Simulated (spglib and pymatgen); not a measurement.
# BaSrHfZrO6: a form to analyse

```cif
data_Ba4Hf4O24Sr4Zr4
_chemical_formula_sum 'Ba4 Sr4 Zr4 Hf4 O24'
_space_group_name_H-M_alt 'F-43m'
_space_group_IT_number 216
_space_group_name_Hall 'F -4 2 3'
_cell_length_a 8.40303
_cell_length_b 8.40303
_cell_length_c 8.40303
_cell_angle_alpha 90.000
_cell_angle_beta 90.000
_cell_angle_gamma 90.000
loop_
_atom_site_label
_atom_site_type_symbol
_atom_site_symmetry_multiplicity
_atom_site_Wyckoff_symbol
_atom_site_fract_x
_atom_site_fract_y
_atom_site_fract_z
_atom_site_occupancy
Ba1 Ba 4 d 0.75000 0.75000 0.75000 1
Sr1 Sr 4 c 0.25000 0.25000 0.25000 1
Zr1 Zr 4 b 0.50000 0.50000 0.50000 1
Hf1 Hf 4 a 0.00000 0.00000 0.00000 1
O1 O 24 f 0.00000 0.00000 0.24816 1
```

Problem. With the formal charges Ba +2, Sr +2, Hf +4, Zr +4, O -2, give the electrostatic site potentials and the Ewald energy per formula unit.

Solution. Ewald energy -339.37 eV per BaSrHfZrO6 (-32745 kJ/mol). Potentials: Ba (4d) -18.46 V, Sr (4c) -18.46 V, Zr (4b) -41.96 V, Hf (4a) -42.89 V, O (24f) 22.12 V (zero of potential: the cell average). This is the point-charge term alone, without repulsion, polarisation or covalency.

Structure: Materials Project mp-1520485, relaxed with DFT. Worked out with spglib and pymatgen to 0.01 Å.
